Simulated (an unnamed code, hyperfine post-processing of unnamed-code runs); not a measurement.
# Hyperfine shifts in Li2MnPCO7 from spin-polarised DFT, part 2 of 2

How far does Mn shift the 7Li, 31P and 13C resonances of Li2MnPCO7 at 320 K?

DFT, PBEsol+U, plane-wave PAW, default files, collinear spin, scalar-relativistic.

So far. Step 2 (The ferromagnetic state): Spin density in the ac plane at fractional y = 0.250, with atoms of Mn and P and O and C within 0.2 Å of it.

## 3. Spin flips

Above the ordering point the moments are not free: their couplings set the Weiss constant, which scales every shift. Reversing one ion measures these couplings, and shows at once how much of each shift that ion sends.

input.yaml

```yaml
crystal:
  lattice:
    - [5.1773872761, 0.0, 0.0]
    - [0.0, 6.295715, 0.0]
    - [-0.3384516166, 0.0, 8.5744545301]
  atoms:
    - { symbol: Mn, position: [0.7277508568, 0.75, 0.3531383174], spin: -3.4 }
    - { symbol: Mn, position: [0.2722491432, 0.25, 0.6468616826], spin: 3.4 }
    - { symbol: P, position: [0.7913034735, 0.25, 0.4337177791] }
    - { symbol: P, position: [0.2086965265, 0.75, 0.5662822209] }
    - { symbol: O, position: [0.3040322221, 0.944160491, 0.6624818913] }
    - { symbol: O, position: [0.3040322221, 0.555839509, 0.6624818913] }
    - { symbol: O, position: [0.6959677779, 0.444160491, 0.3375181087] }
    - { symbol: O, position: [0.6959677779, 0.055839509, 0.3375181087] }
    - { symbol: O, position: [0.7630823185, 0.75, 0.9113281041] }
    - { symbol: O, position: [0.2369176815, 0.25, 0.0886718959] }
    - { symbol: O, position: [0.0943491381, 0.25, 0.4470343713] }
    - { symbol: O, position: [0.9056508619, 0.75, 0.5529656287] }
    - { symbol: O, position: [0.3123520269, 0.75, 0.4005416381] }
    - { symbol: O, position: [0.6876479731, 0.25, 0.5994583619] }
    - { symbol: O, position: [0.5679962204, 0.75, 0.1402825017] }
    - { symbol: O, position: [0.4320037796, 0.25, 0.8597174983] }
    - { symbol: O, position: [0.9924340182, 0.75, 0.1418961469] }
    - { symbol: O, position: [0.0075659818, 0.25, 0.8581038531] }
    - { symbol: C, position: [0.7809020028, 0.75, 0.0582133391] }
    - { symbol: C, position: [0.2190979972, 0.25, 0.9417866609] }
    - { symbol: Li, position: [0.2857580075, 0.5192301136, 0.2127956319] }
    - { symbol: Li, position: [0.7142419925, 0.4807698864, 0.7872043681] }
    - { symbol: Li, position: [0.7142419925, 0.0192301136, 0.7872043681] }
    - { symbol: Li, position: [0.2857580075, 0.9807698864, 0.2127956319] }
magnetization:
  spin_polarized: true
kpoints:
  mp_grid: { grid: [5, 4, 3] }
scf:
  lower_state_search: "off"
  occupations: { method: fermi_dirac, width: 0.02 }
hamiltonian:
  xc: pbesol
  hubbard: [{ species: Mn, l: d, u_eff: 3.9 }]
output:
  efg:
    contact_densities: true
    quadrupole_moments_barn: { Mn: 0.33, O: -0.02558, Li: -0.0401 }
  forces: false
```

Launch:

```
dft run input.yaml --threads 8 --pin off --max-ram 16384MiB --backend cpu --events-out ev --progress --plain --runs-dir out
```

The log of the run:

```text
[a pick of lines, long numbers rounded; other set-up, energy and force rows are left out]
[...]
atom   1  Mn V_zz =    +1.787096   η = 0.0038   by run symmetry: allowed   C_q = +14.2599 MHz
[...]
atom   2  Mn V_zz =    +1.787327   η = 0.0034   by run symmetry: allowed   C_q = +14.2617 MHz
[...]
atom   3  P  V_zz =    +0.996753   η = 0.3997   by run symmetry: allowed
[...]
atom   4  P  V_zz =    +0.996722   η = 0.3997   by run symmetry: allowed
[...]
atom   5  O  V_zz =    +9.836575   η = 0.3919   by run symmetry: allowed   C_q = -6.0841 MHz
[...]
atom   6  O  V_zz =    +9.836575   η = 0.3919   by run symmetry: allowed   C_q = -6.0841 MHz
[...]
atom   7  O  V_zz =    +9.836554   η = 0.3919   by run symmetry: allowed   C_q = -6.0841 MHz
[...]
atom   8  O  V_zz =    +9.836554   η = 0.3919   by run symmetry: allowed   C_q = -6.0841 MHz
[...]
atom  14  O  V_zz =    +8.274248   η = 0.2711   by run symmetry: allowed   C_q = -5.1178 MHz
[...]
atom  15  O  V_zz =   +10.384287   η = 0.1991   by run symmetry: allowed   C_q = -6.4229 MHz
[...]
atom  16  O  V_zz =   +10.384496   η = 0.1991   by run symmetry: allowed   C_q = -6.4230 MHz
[...]
atom  17  O  V_zz =   +10.773270   η = 0.8137   by run symmetry: allowed   C_q = -6.6635 MHz
[...]
atom  18  O  V_zz =   +10.773342   η = 0.8137   by run symmetry: allowed   C_q = -6.6635 MHz
[...]
atom  19  C  V_zz =    +2.563656   η = 0.4635   by run symmetry: allowed
[...]
atom  20  C  V_zz =    +2.563688   η = 0.4635   by run symmetry: allowed
[...]
atom  21  Li V_zz =    -0.133460   η = 0.7369   by run symmetry: allowed   C_q = +0.1294 MHz
[...]
atom  22  Li V_zz =    -0.133457   η = 0.7369   by run symmetry: allowed   C_q = +0.1294 MHz
[...]
atom  23  Li V_zz =    -0.133457   η = 0.7369   by run symmetry: allowed   C_q = +0.1294 MHz
[...]
atom  24  Li V_zz =    -0.133460   η = 0.7369   by run symmetry: allowed   C_q = +0.1294 MHz
[...]
Occupation matrices written to <dir>
```

Elapsed: 39 s, on 8 threads of Arm Neoverse V1, shared host; peak memory 2.2 GiB.

The parallel state has -18383.4273 eV at zero smearing. Each flip reverses one ion with all its periodic images. It gives an energy and, by half the change of the contact field, the share of that set of ions in each shift at 320 K (ppm; atoms of one site can get unlike shares):

| atom reversed | energy (eV) | change (meV) | Li | P | C | O(1) | O(2) | O(3) | O(4) |
| --- | --- | --- | --- | --- | --- | --- | --- | --- | --- |
| Mn1 | -18383.4235 | 3.7 | 19 / 43 | 6090 / 6930 | 5.9 / 1860 | 67 / 2160 | -290 / 137 | -694 / 858 | 494 / 17500 |

In mean-field theory Θ = ΔE (S + 1) / (6 S k_B): Θ = 11 K. Couplings between an ion and its own images are missing, and in this cell images lie no farther than 1.2 times the shortest distance between magnetic ions, so couplings that may matter are lost and this Θ is not relied on. Θ = 0 is used for the shifts.

## 4. The ladder of functionals

Spin transfer to the ligands hangs on how far the functional delocalises the open shell, so other levels show how much the fields depend on it.

Contact fields (T) with all moments parallel; times on 8 threads of Arm Neoverse V1, shared host.

| level | moment (μB) | time | Li | P | C | O(1) | O(2) | O(3) |
| --- | --- | --- | --- | --- | --- | --- | --- | --- |
| PBEsol +U Mn 3.9 eV | 8.00 | 40 s | 0.0149 | 3.10 | 0.445 | 0.531 | -0.0362 | 0.0390 |
| PBEsol +U Mn 5 eV | 8.00 | 32 s | 0.0164 | 3.05 | 0.469 | 0.329 | -0.0545 | -0.139 |
| LDA +U Mn 3.9 eV | 8.00 | 24 s | 0.0158 | 2.96 | 0.414 | 0.396 | -0.0318 | -0.108 |

## 5. Scaling to the paramagnet

The shift is δ = B · g μB (S + 1) / (3 k_B (T − Θ)) with g = 2; at 320 K and Θ = 0 K one tesla gives 4198 ppm. The anisotropy is a sum over point dipoles on the Mn ions, scaled alike; on atoms bound to Mn, spin in their own p shell adds an anisotropy that this leaves out.

| site | nucleus | δ_iso (ppm) | with the calculated Θ | reduced anisotropy (ppm) | asymmetry |
| --- | --- | --- | --- | --- | --- |
| Li | 7Li | 63 | 65 | 751 | 0.65 |
| P | 31P | 13000 | 13500 | -1030 | 0.41 |
| C | 13C | 1870 | 1930 | 2070 | 0.03 |
| O(1) | 17O | 2230 | 2310 | 4210 | 0.07 |
| O(2) | 17O | -152 | -158 | 709 | 0.18 |
| O(3) | 17O | 164 | 169 | 3770 | 0.17 |
| O(4) | 17O | 18000 | 18600 | 3440 | 0.22 |
| O(5) | 17O | 3790 | 3920 | 4120 | 0.05 |
| O(6) | 17O | 8850 | 9160 | 2410 | 0.21 |

The reduced anisotropy is δ_zz − δ_iso, with zz the principal value farthest from δ_iso. The Weiss constant adds its own doubt: exchange couplings from semilocal functionals with a U can miss even their sign, and a Θ lower by 100 K would lower every shift by 24 %.

7Li MAS at 4.7 T (77.8 MHz), 40 kHz, 320 K; contact and dipolar shift alone, no orbital or quadrupolar part; lines under 1.5 % of the strongest are left out. Lines of the NMR spectrum (strongest = 100):

| position (ppm) | label | intensity |
| --- | --- | --- |
| -966.1 | Li -2 | 2.5 |
| -451.8 | Li -1 | 20 |
| 62.5 | Li centre | 100 |
| 576.8 | Li +1 | 16 |
| 1091.1 | Li +2 | 4.2 |

31P MAS at 4.7 T (81.1 MHz), 40 kHz, 320 K; contact and dipolar shift alone, no orbital or quadrupolar part; lines under 1.5 % of the strongest are left out. NMR lines, with heights relative to the strongest:

| position (ppm) | label | intensity |
| --- | --- | --- |
| 11547.6 | P -3 | 1.8 |
| 12040.9 | P -2 | 13 |
| 12534.3 | P -1 | 28 |
| 13027.6 | P centre | 100 |
| 13520.9 | P +1 | 47 |
| 14014.2 | P +2 | 5.5 |

## 6. Outcome

```
spin of Mn                                   : 2.00
Weiss constant, mean field (rough, not used) : 11 K
7Li contact shift at 320 K, Θ = 0 K          : 63 ppm
31P contact shift at 320 K, Θ = 0 K          : 13000 ppm
13C contact shift at 320 K, Θ = 0 K          : 1870 ppm
17O contact shift at 320 K, Θ = 0 K          : 2230, -152, 164, 18000, 3790, 8850 ppm
```

In words: At 320 K the Mn moments shift 7Li on Li by 63 ppm, 31P on P by 13000 ppm, 13C on C by 1870 ppm, 17O on O(1) by 2230 ppm, 17O on O(2) by -152 ppm and 17O on O(3) by 164 ppm, scaled with a pure Curie law. No measured Weiss constant is at hand, and the one from single flips is too rough to scale with, so the shifts are given for a pure Curie law; each 30 K of Θ would move them by about 9 %. The calculated Θ of 11 K would multiply them by 1.04. Over the levels shown that keep the moment, the field at Li runs from 0.0149 T (PBEsol +U Mn 3.9 eV) to 0.0164 T (PBEsol +U Mn 5 eV); among the sites in the table it changes sign at O(3). On O(3) the levels differ even in sign, so neither size nor sign of that shift is settled. 1 further run of this session (trial settings, or flips that did not finish) is not shown. All this holds only well above the ordering temperature and the strongest exchange, neither of which is computed. The orbital (chemical) shift and the pseudocontact shift from g anisotropy are not included. For anions bound to the magnetic ion the point-dipole anisotropy lacks the spin in their own p orbitals, and their lines are broad and relax fast. On O(1), O(2), O(3) and O(5) total and valence fields differ by over a quarter of the total (by up to 4.1 times the total); that core part hangs on the functional and on the program's treatment of the cores, and where it exceeds the total neither size nor sign of the shift is settled. The dipole sum is for a spherical crystallite; bulk susceptibility, which broadens real lines, and quadrupolar couplings are left out.

[Logs are printed without paths, hosts, clocks, repeated set-up lines and the standing remarks that a program may print on its own settings, such as how far it seeks lower states.]

[Hosts, paths, dates, database ids (printed as entryN), source tags and the programs' standing remarks are cut or masked in the printed files.]
